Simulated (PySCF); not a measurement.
Zr(OH)4 (H4O4Zr), SMILES [OH][Zr]([OH])([OH])[OH], multiplicity 1. Atoms are numbered in the order given.

```xyz
9

Zr     0.0000     0.0000     0.0000
O      1.1194     1.1194    -1.1194
H      1.6761     1.6761    -1.6761
O     -1.1194     1.1194     1.1194
H     -1.6761     1.6761     1.6761
O     -1.1194    -1.1194    -1.1194
H     -1.6761    -1.6761    -1.6761
O      1.1194    -1.1194     1.1194
H      1.6761    -1.6761     1.6761
```
Charge 0, spin multiplicity 1.

Geometry optimised at PBE-D3(BJ)/def2-SVP. The spin state was assumed, not searched. The isomer is the one that the SMILES or the coordinates give; other isomers of the formula were not compared. The def2 effective core potentials stand for the cores of Zr; spin–orbit coupling is left out. The values are those of a single conformer.

The numbers are results of PBE-D3(BJ)/def2-SVP (PySCF), not measurements.

Frequencies are harmonic and unscaled.

Modes within 1.5 cm⁻¹ of each other (mostly degenerate sets) share a row, with their intensities summed.

Computed normal modes with their intensities:
```tsv
mode	ν (cm⁻¹)	IR (km/mol)	Raman (Å⁴/amu)	depolarisation	moving atoms (share of kinetic energy)
1–3	108	0.0	0.0	–	H 88 %, O 12 %
4–6	163	205.6	9.0	0.75	H 51 %, O 35 %, Zr 14 %
7–8	168	0.0	4.2	0.75	O 97 %
9–10	218	0.0	25.2	0.75	H 97 %
11–13	254	1110.6	3.1	0.75	H 48 %, O 46 %
14	696	0.0	25.3	0.00	O 94 %
15–17	699	604.1	0.6	0.75	O 73 %, Zr 23 %
18–20	3892	851.6	409.4	0.75	H 94 %
21	3897	0.0	365.7	0.00	H 94 %
```
